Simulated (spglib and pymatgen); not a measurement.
**C in C2/m**

```cif
data_C4
_chemical_formula_sum 'C4'
_space_group_name_H-M_alt 'C2/m'
_space_group_IT_number 12
_space_group_name_Hall '-C 2y'
_cell_length_a 4.26352
_cell_length_b 2.47409
_cell_length_c 3.73813
_cell_angle_alpha 90.000
_cell_angle_beta 93.993
_cell_angle_gamma 90.000
loop_
_atom_site_label
_atom_site_type_symbol
_atom_site_symmetry_multiplicity
_atom_site_Wyckoff_symbol
_atom_site_fract_x
_atom_site_fract_y
_atom_site_fract_z
_atom_site_occupancy
C1 C 4 i 0.33382 0.50000 0.00009 1
```

**Question.** Describe the stacking of atomic layers parallel to (110) and the surface mesh of an ideal cut.

**Answer.** Surface mesh 2.465 Å × 3.738 Å, angle 93.5°, area 9.20 Å². The stacking repeats (up to a lateral shift) every 2.139 Å. Layers (atoms within 0.1 Å grouped), per mesh:

```json
[
 {"layer": "1", "height (Å)": "0.00", "atoms": "C", "gap to next (Å)": "0.71"},
 {"layer": "2", "height (Å)": "0.71", "atoms": "C", "gap to next (Å)": "1.43"}
]
```

The structure is the DFT-relaxed one (GGA, GGA+U or r2SCAN) of Materials Project entry mp-632329. Worked out with spglib and pymatgen to 0.01 Å.
